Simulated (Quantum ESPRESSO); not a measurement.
```xyz
10
Lattice="0.0000 4.0542 4.0542 4.0542 0.0000 4.0542 4.0542 4.0542 0.0000" Properties=species:S:1:pos:R:3 pbc="T T T"
K      6.0813     6.0813     6.0813
K      2.0271     2.0271     2.0271
Li     4.0542     4.0542     4.0542
Ga     0.0000     0.0000     0.0000
F      1.9338     4.0542     4.0542
F      6.1746     4.0542     4.0542
F      4.0542     1.9338     4.0542
F      4.0542     6.1746     4.0542
F      4.0542     4.0542     1.9338
F      4.0542     4.0542     6.1746
```
The geometry is a computed Materials Project entry, not a measured one. It is K2LiGaF6 in Fm-3m; whether this form has been observed was not checked. Stability against distortions was not tested.

A lattice sum over point charges, one formal value an element (K +1, Li +1, Ga +3, F -1), with no Sternheimer factor, costs far less than a self-consistent run. Taken along the main axis of each site's self-consistent tensor, it gives:

| site | V along that axis, point charges (a.u.) |
|---|---|
| F (atoms 5, 6, 7, 8, 9, 10) | 0.107 |

Task: How do the values of a PBE PAW density (pw.x of a modified build of Quantum ESPRESSO, JTH datasets) with the all-electron reconstruction of Petrilli and co-workers compare?

Result: 
```tsv
site	Vzz, PAW (a.u.)	PAW over point charges
F	1.024	9.6
```
  Cores are frozen. Against all-electron runs on small test molecules, this scheme's |Vzz| missed by −6 to +4 % (−29 % in KF) on F.
